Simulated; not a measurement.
A thermal frame of Li (bcc), cell Li54, with the crystal as the starting point, held near 2 GPa [in the run: it stayed crystalline; mean temperature 329 K (target 300 K); density 0.62 g/cm³, volume -13 % from the start crystal's], from MD with PBE at 300 K. Computed with PBE (plane waves, PAW).

plane-wave cutoff: 420 eV
k-points: one point, (1/4, 1/4, 1/4)
Fermi-Dirac width: 0.086 eV
spin: not polarised; no spin-orbit coupling

A check of the k-sampling: on the last frame of the same run a denser mesh moved the PBE forces by 0.016 eV/Å rms, the static pressure by -0.01 GPa and the free energy by -10 meV/atom.

```xyz
54
Lattice="9.9977 0.0000 0.0000 0.0000 9.9977 0.0000 0.0000 0.0000 9.9977" Properties=species:S:1:pos:R:3 pbc="T T T"
Li    -0.4222     0.2017    -0.4732
Li     1.5597     1.1826     0.8686
Li    -0.6915    -0.0638     2.2748
Li     1.3952     1.3583     4.4546
Li    -0.1427    -0.3145     6.6319
Li     1.6081     1.5115     8.2870
Li    -0.1876     3.0851    -0.4516
Li     1.5049     4.7294     1.4390
Li    -0.1150     3.0089     2.6785
Li     1.5061     4.4651     4.5903
Li    -0.1433     3.0272     6.0725
Li     1.2309     4.8239     7.6517
Li    -0.1230     6.0136    -0.0967
Li     1.0123     8.1168     1.0045
Li    -0.0534     6.1732     3.0199
Li     0.7410     8.4115     4.3173
Li    -0.4225     6.3898     5.9226
Li     1.2745     8.0255     8.2407
Li     3.3706    -0.3890    -0.4132
Li     4.9215     1.4579     0.8181
Li     3.4405    -0.2208     2.6032
Li     4.9641     1.0909     4.6300
Li     2.8417    -0.1730     6.4558
Li     5.0562     1.5311     7.9171
Li     3.4184     3.1557    -0.4657
Li     4.6751     4.8839     1.2715
Li     2.9883     2.6510     2.8228
Li     4.1544     4.5837     4.1854
Li     3.1990     2.8387     6.4937
Li     4.1951     5.0254     7.6251
Li     3.1820     6.4494    -0.4536
Li     4.6366     7.9228     1.2653
Li     2.7417     6.9993     2.8830
Li     4.7382     8.2299     4.5874
Li     2.7606     6.8976     6.0385
Li     4.7965     8.1141     7.7274
Li     6.7392    -0.5701    -0.3234
Li     7.6356     1.9043     0.9280
Li     6.4779    -0.2661     2.6373
Li     8.2983     1.2705     4.3089
Li     6.8579    -0.5872     6.6490
Li     8.0270     1.6388     8.0350
Li     6.1712     3.6305    -0.8894
Li     8.0026     4.8778     1.3765
Li     5.9852     2.9417     2.9063
Li     8.2334     4.6315     4.2858
Li     6.2417     3.3503     5.8309
Li     8.4479     4.6598     7.8065
Li     6.5556     6.8656    -0.3913
Li     8.2282     7.6545     1.4992
Li     6.1864     6.2673     3.4466
Li     7.9901     8.2555     4.4433
Li     6.7516     6.4527     6.2095
Li     8.5538     7.7760     8.2666
```

Give the forces on all atoms (eV/Å), the static pressure (no kinetic part).


```tsv
atom	Fx Fy Fz
Li1	-0.251 -0.491 0.030
Li2	0.103 0.116 0.499
Li3	0.277 0.190 0.015
Li4	0.002 -0.268 0.058
Li5	-0.126 0.261 -0.166
Li6	-0.082 -0.013 -0.443
Li7	0.069 0.166 0.276
Li8	0.463 -0.127 -0.098
Li9	-0.109 -0.194 -0.165
Li10	-0.015 0.174 0.052
Li11	-0.106 -0.310 0.139
Li12	0.336 0.093 0.185
Li13	-0.039 -0.032 -0.214
Li14	0.285 0.201 0.114
Li15	-0.032 0.089 0.011
Li16	0.324 0.296 -0.087
Li17	0.265 0.143 0.158
Li18	0.200 -0.029 -0.108
Li19	-0.105 -0.074 -0.249
Li20	-0.004 -0.028 0.137
Li21	-0.428 0.183 0.144
Li22	-0.084 -0.047 0.275
Li23	0.121 -0.054 -0.120
Li24	0.072 -0.441 -0.061
Li25	-0.423 0.143 0.116
Li26	0.116 0.034 0.097
Li27	0.198 -0.006 -0.230
Li28	0.036 0.322 0.351
Li29	-0.113 -0.026 -0.387
Li30	0.411 0.171 -0.268
Li31	-0.319 0.038 0.054
Li32	0.449 -0.115 0.040
Li33	-0.049 -0.356 0.073
Li34	0.051 0.044 0.189
Li35	-0.217 -0.127 -0.146
Li36	-0.014 -0.075 0.058
Li37	-0.031 0.399 0.038
Li38	0.180 0.065 0.051
Li39	-0.120 -0.045 -0.098
Li40	-0.270 0.129 0.311
Li41	-0.033 0.207 -0.164
Li42	-0.172 0.143 -0.381
Li43	0.213 0.330 0.111
Li44	-0.340 -0.267 -0.113
Li45	0.240 0.075 -0.071
Li46	-0.104 -0.246 0.094
Li47	0.146 0.056 0.228
Li48	-0.409 0.156 -0.002
Li49	-0.343 -0.757 -0.211
Li50	-0.064 0.078 0.168
Li51	0.064 0.048 -0.367
Li52	0.060 -0.044 -0.048
Li53	-0.324 -0.162 0.223
Li54	0.044 -0.015 -0.098
```
- static pressure (no kinetic part): 1.83 GPa
